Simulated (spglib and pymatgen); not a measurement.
Li$_{2}$SiF$_{6}$: one structure

The cell below is in an arbitrary setting: basis, origin, orientation and order of atoms are not standard.

```yaml
crystal:
  lattice:
    - [6.74785, 1.06303, -4.40645]
    - [5.09970, 7.45830, 2.11061]
    - [2.45125, -0.05218, 3.74115]
  atoms:
    - { symbol: F, position: [0.65164, 0.96645, 0.02019] }
    - { symbol: F, position: [0.02533, 0.93966, 0.96606] }
    - { symbol: F, position: [0.89515, 0.20996, 0.18488] }
    - { symbol: F, position: [0.58850, 0.49802, 0.89682] }
    - { symbol: F, position: [0.36358, 0.27310, 0.71354] }
    - { symbol: F, position: [0.67383, 0.60567, 0.35686] }
    - { symbol: F, position: [0.01668, 0.64679, 0.25893] }
    - { symbol: F, position: [0.92194, 0.83627, 0.63949] }
    - { symbol: F, position: [0.21481, 0.84492, 0.63084] }
    - { symbol: F, position: [0.22346, 0.54340, 0.93236] }
    - { symbol: F, position: [0.56631, 0.15943, 0.25952] }
    - { symbol: F, position: [0.34499, 0.98504, 0.00160] }
    - { symbol: F, position: [0.53797, 0.87739, 0.54156] }
    - { symbol: F, position: [0.70217, 0.29529, 0.66724] }
    - { symbol: F, position: [0.25593, 0.18777, 0.23118] }
    - { symbol: F, position: [0.31820, 0.63814, 0.26758] }
    - { symbol: F, position: [0.87656, 0.51661, 0.87823] }
    - { symbol: F, position: [0.98421, 0.32363, 0.63890] }
    - { symbol: Li, position: [0.48765, 0.37395, 0.31679] }
    - { symbol: Li, position: [0.75249, 0.74153, 0.94921] }
    - { symbol: Li, position: [0.41743, 0.74153, 0.44921] }
    - { symbol: Li, position: [0.12007, 0.44417, 0.74657] }
    - { symbol: Li, position: [0.82271, 0.03889, 0.15185] }
    - { symbol: Li, position: [0.12007, 0.10911, 0.58163] }
    - { symbol: Si, position: [0.45341, 0.07486, 0.12774] }
    - { symbol: Si, position: [0.12007, 0.74153, 0.94921] }
    - { symbol: Si, position: [0.78674, 0.40819, 0.77068] }
```

Determine the space group and list the independent atoms.

Trigonal, point group 32, Pearson symbol hP27; the primitive cell holds 27 atoms. Sites, in one of the equivalent choices of origin:

Space group P321 (No. 150); a = 8.129 Å, b = 8.129 Å, c = 4.473 Å, α = 90.00°, β = 90.00°, γ = 120.00°

| atom | site | symmetry | x | y | z |
|---|---|---|---|---|---|
| Li | 3f | .2. | 0.7026 | 0.7026 | 0.5000 |
| Li | 3e | .2. | 0.0000 | 0.6324 | 0.0000 |
| Si | 1a | 32. | 0.0000 | 0.0000 | 0.0000 |
| Si | 2d | 3.. | 0.3333 | 0.6667 | 0.4881 |
| F | 6g | 1 | 0.1034 | 0.1981 | 0.2150 |
| F | 6g | 1 | 0.1359 | 0.5538 | 0.2718 |
| F | 6g | 1 | 0.4684 | 0.2435 | 0.2959 |

Coordinates from mp-1193269 of the Materials Project (computed, not measured). (spglib and pymatgen; tolerance 0.01 Å.)
